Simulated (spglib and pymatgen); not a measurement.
**Tm₂Pt₂O₇: a form to analyse**

Space group Fd-3m, origin choice 1 (No. 227); a = b = c = 10.091 Å, α = β = γ = 90.00°

| atom | site | symmetry | x | y | z |
|---|---|---|---|---|---|
| Tm | 16c | .-3m | 0.1250 | 0.1250 | 0.1250 |
| Pt | 16d | .-3m | 0.6250 | 0.6250 | 0.6250 |
| O | 48f | 2.mm | 0.0000 | 0.0000 | 0.2818 |
| O | 8a | -43m | 0.0000 | 0.0000 | 0.0000 |

**Question.** Compute the powder pattern for Cu Kα1 radiation (λ = 1.54056 Å).

**Answer.** Simulated powder pattern, Cu Kα1, λ = 1.54056 Å (kinematic, ideal powder, no thermal factors, no anomalous dispersion; the 30 strongest lines at most, above 1 %, up to 2θ = 90°):

| 2θ (°) | I/Imax (%) | hkl |
|---|---|---|
| 29.33 | 1.0 | (311) |
| 30.67 | 100 | (222) |
| 35.56 | 37 | (400) |
| 51.17 | 46 | (440) |
| 60.84 | 44 | (622) |
| 63.86 | 11 | (444) |
| 75.28 | 7.0 | (800) |
| 83.44 | 19 | (662) |
| 86.12 | 15 | (840) |

The structure is the DFT-relaxed one (GGA, GGA+U or r2SCAN) of Materials Project entry mp-1101257. By spglib and pymatgen, symprec 0.01 Å.
